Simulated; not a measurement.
Run on Tc (P6_3/mmc, 2 atoms in the cell): relaxation of cell and atoms.

Computed with PBEsol, default PAW files made with PBE (plane waves).

The change in words: atoms on their sites; basis.ecutwfc: 500 eV → 250 eV; relax: default → cell and atoms. Reference geometry:
```xyz
2
Lattice="1.3632 -2.3610 0.0000 1.3632 2.3610 0.0000 0.0000 0.0000 4.3681" Properties=species:S:1:pos:R:3 pbc="T T T"
Tc     1.3632     0.7870     1.1420
Tc     1.3632    -0.7870     3.2760
```

Reference input (self-consistent single point, DFT, PBEsol, plane waves, default PAW files made with PBE): basis.ecutwfc = 500 eV; kpoints.mp_grid.grid = 14 14 8; hamiltonian.xc = pbesol; hamiltonian.pseudopotentials = {kind: paw} (the program's default PAW files); scf.occupations.method = gaussian; scf.occupations.width = 0.1 eV. This run's input differs from it in these lines:

Input for the program:
```diff
@@ -6,6 +6,6 @@
   atoms:
-    - { symbol: Tc, position_ang: [1.36315000, 0.78701657, 1.14201357] }
-    - { symbol: Tc, position_ang: [1.36315000, -0.78701657, 3.27603750] }
+    - { symbol: Tc, position_ang: [1.36315000, 0.78701502, 1.09201250] }
+    - { symbol: Tc, position_ang: [1.36315000, -0.78701502, 3.27603750] }
 basis:
-  ecutwfc: 500.0
+  ecutwfc: 250.0
 kpoints:
@@ -17,2 +17,4 @@
   occupations: { method: gaussian, width: 0.1 }
+relax:
+  cell: {}
 output:
```

Output, abridged:

```
   [... SCF lines of the steps left out ...]
relax step   1: F+E_penalty+E_count = -10663.50746306 eV  Δ(F+E_penalty+E_count) = +0.000e0 eV  max|allowed force component| = 6.939e-18 eV/Å  Δτ_max = 0.0000 Å  P = +19.175 GPa  Ω = 28.117 Å³  (6 SCF iters, dr2 threshold 1.00e-7 eV, accepted)
relax step   2: F+E_penalty+E_count = -10654.77898416 eV  Δ(F+E_penalty+E_count) = +8.728e0 eV  max|allowed force component| = 1.850e-17 eV/Å  Δτ_max = 0.0000 Å  P = -155.281 GPa  Ω = 31.771 Å³  energy of the carried Pulay correction = -7.107e0 eV  [...]
   [... lines left out ...]
relax step 119: F+E_penalty+E_count = -10663.56126144 eV  Δ(F+E_penalty+E_count) = -3.621e-3 eV  max|allowed force component| = 2.544e-17 eV/Å  Δτ_max = 0.0000 Å  P = +0.005 GPa  Ω = 29.031 Å³  energy of the carried Pulay correction = +3.620e-3 eV  [...]
relax step 120: F+E_penalty+E_count = -10663.54208574 eV  Δ(F+E_penalty+E_count) = +1.918e-2 eV  max|allowed force component| = 2.544e-17 eV/Å  Δτ_max = 0.0000 Å  P = +0.122 GPa  Ω = 29.031 Å³  stress off target by 1.96e-1 GPa  SCF on the basis [...]
basis re-selected at this cell: Δ(F+E_penalty+E_count) = +1.918e-2 eV, ΔP = +0.118 GPa vs the last step
   [... lines left out ...]
Free energy (F): -10663.542086 eV
Fermi energy:    22.094588 eV
Error: variable-cell relaxation did not converge after 120 `relax_step` rows, as none of its last 54 fresh-basis SCF(s) at a relaxed cell met both thresholds with a finite energy. The last misses `relax.cell.stress_tol`: largest allowed force component 2.54e-17 eV/Å (`relax.f_tol` 1.00e-2 eV/Å), stress off the target on the free part of the cell 1.96e-1 GPa (`relax.cell.stress_tol` 5.00e-2 GPa), F+E_penalty+E_count -10663.54208574 eV. The closest is row 64, whose structure comes with this error. Larger ratio of force or stress to its threshold at each such SCF whose figures are numbers: 262.193, 86.653, 27.522, 5.933, 5.850, 4.070, 4.365, 3.974, 2.008, 1.919, 3.933, 2.030, 1.386, [...]
   [... lines left out ...]
to start a new deck from the relaxed geometry:
  cell:  # Å, volume = 29.0323 Å³
    - [1.3759229647460298, -2.383168482240925, 2.4466715537846498e-32]
    - [1.3759229647460298, 2.383168482240925, -2.089363375130949e-32]
    - [5.724394967125909e-33, -4.325050389107074e-32, 4.426934807050691]
  atoms:
    - { symbol: Tc, position: [0.3333333333333335, 0.6666666666666667, 0.25] }
    - { symbol: Tc, position: [0.6666666666666667, 0.3333333333333335, 0.7499999999999999] }
```

The relaxation ended unconverged.  The full log also holds: “iter 2 did not close the SCF: its close was put off for the readings that it lacked (scf_convergence_deferred on its scf_iter line)”. The full log also holds: “iter 3 did not close the SCF: its close was put off for the readings that it lacked (scf_convergence_deferred on its scf_iter line)”.

The starting cell has typed, rounded lattice constants, without a prior relaxation at this level. Its lattice was rescaled by up to half a per cent. The cutoff lies below the one recommended for these files.

Cost on one core of a shared machine: roughly 3 min.
